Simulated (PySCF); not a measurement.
Gas-phase reaction: 2 BrCl + O₂ ⇌ Br₂ + 2 ClO

Method: PySCF energies (xtb for GFN2) plus ideal-gas RRHO corrections (1 bar). † marks an energy on the PBE0/def2-TZVP geometry and frequencies; other levels use their own. 6-31G* has spherical d functions here. Open shells (unrestricted): O₂ (multiplicity 3), ClO (multiplicity 2, electronic degeneracy 4); the rest are closed-shell singlets. GFN2 has no spin-polarisation term. Spin-orbit splitting is ignored; it lowers the true energy and changes the entropy of ClO. B3LYP is the form with VWN-RPA correlation. Br: all electrons, no relativistic terms. The harmonic model lacks anharmonicity and excited electronic states, which grow with temperature; levels with a mode under 35 cm⁻¹ are left out.

ΔH° and ΔS° at 298 K: B3LYP/6-31G* 224 kJ, 14 J/K; GFN2-xTB 97 kJ, 13 J/K; M06-2X/def2-TZVP† 221 kJ, 14 J/K; PBE/def2-TZVP† 197 kJ, 14 J/K; PBE0/def2-QZVP† 205 kJ, 14 J/K.

Question: With the heat capacities included, give log10 K (1 bar) at 500, 600, 800, 1000, 1200 K from B3LYP/6-31G*, GFN2-xTB, M06-2X/def2-TZVP†, PBE/def2-TZVP†, PBE0/def2-QZVP†.

Answer: 
```
T (K)  B3LYP/6-31G*  GFN2-xTB  M06-2X/def2-TZVP†  PBE/def2-TZVP†  PBE0/def2-QZVP†
-----  ------------  --------  -----------------  --------------  ---------------
500           -22.6      -9.5              -22.3           -19.9            -20.7
600           -18.7      -7.8              -18.5           -16.4            -17.1
800           -13.8      -5.7              -13.7           -12.1            -12.6
1000          -10.9      -4.4              -10.8            -9.5             -9.9
1200           -8.9      -3.5               -8.8            -7.8             -8.1
```
